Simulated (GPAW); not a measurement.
GPAW 25.7.0, DFT, PBE, atomic orbitals dzp, PAW datasets of gpaw-data 1.0.1: PbI2, atoms displaced (from the phase in space group 186, mp-567542) (I8Pb4), 12 atoms. Basis and mesh were picked for this test and aren't claimed converged.

```json
{
 "cell": "4.63, 4.63, 29.22 Å; 90, 90, 120°",
 "distance_to_the_nearest_atom": "3.20 to 3.25 Å",
 "task": "scf",
 "mode.name": "lcao",
 "h": "0.2 Å",
 "basis": "dzp",
 "xc": "PBE",
 "k mesh": "4×4×1",
 "kpts.gamma": "true",
 "occupations.name": "fermi-dirac",
 "occupations.width": "0.02 eV",
 "convergence.density (electrons an electron)": "1e-05",
 "maxiter": "150",
 "parallel.kpt": "2",
 "parallel.band": "1",
 "parallel.domain": "1",
 "parallel.sl_auto": "false",
 "parallel.augment_grids": "true",
 "mixer.method": "separate (default)",
 "convergence.energy (eV an electron)": "0.0005 (default)",
 "k-points after symmetry": "10",
 "bands": "68",
 "electrons": "112",
 "coarse_grid": "20*20*148",
 "symmetry_operations": "1"
}
```

One run each.

All on 2 ranks. Base settings, kept where nothing else is said: mixer.beta = 0.05 (default), mixer.nmaxold = 5 (default), mixer.weight = 50 (default), mixer.backend = pulay (default). The settings tried:
- mixer.beta = 0.2, mixer.backend = fft
- mixer.beta = 0.4, mixer.nmaxold = 8, mixer.weight = 1
- mixer.backend = fft
- mixer.beta = 0.1, mixer.nmaxold = 3, mixer.weight = 1
- mixer.beta = 0.2
- mixer.beta = 0.3, mixer.nmaxold = 3, mixer.weight = 1
- mixer.backend = broyden
- the base settings
- mixer.beta = 0.1, mixer.nmaxold = 10
- mixer.beta = 0.1, mixer.nmaxold = 1
- mixer.beta = 0.02, mixer.weight = 100
- mixer.nmaxold = 16, mixer.weight = 100
- mixer.beta = 0.2, mixer.nmaxold = 8, mixer.weight = 10
- mixer.beta = 0.1

Q: Name the extremes by SCF iterations: fewest, most, and any that don't converge.

A: Fewest SCF iterations, with those close behind: mixer.beta = 0.2, mixer.nmaxold = 8, mixer.weight = 10 (11); mixer.beta = 0.2 (12); mixer.beta = 0.4, mixer.nmaxold = 8, mixer.weight = 1 (12); mixer.beta = 0.2, mixer.backend = fft (12); mixer.beta = 0.1 (14); mixer.beta = 0.1, mixer.nmaxold = 10 (14). Most among those that reach the base run's result: mixer.beta = 0.1, mixer.nmaxold = 1 (77). All converged.

```
setting                                                 SCF iterations        end
------------------------------------------------------  --------------  ---------
mixer.beta = 0.2, mixer.nmaxold = 8, mixer.weight = 10              11  converged
mixer.beta = 0.2                                                    12  converged
mixer.beta = 0.4, mixer.nmaxold = 8, mixer.weight = 1               12  converged
mixer.beta = 0.2, mixer.backend = fft                               12  converged
mixer.beta = 0.1                                                    14  converged
mixer.beta = 0.1, mixer.nmaxold = 10                                14  converged
mixer.nmaxold = 16, mixer.weight = 100                              15  converged
mixer.beta = 0.3, mixer.nmaxold = 3, mixer.weight = 1               15  converged
the base settings                                                   17  converged
mixer.backend = fft                                                 19  converged
mixer.beta = 0.1, mixer.nmaxold = 3, mixer.weight = 1               20  converged
mixer.beta = 0.02, mixer.weight = 100                               22  converged
mixer.backend = broyden                                             23  converged
mixer.beta = 0.1, mixer.nmaxold = 1                                 77  converged
```
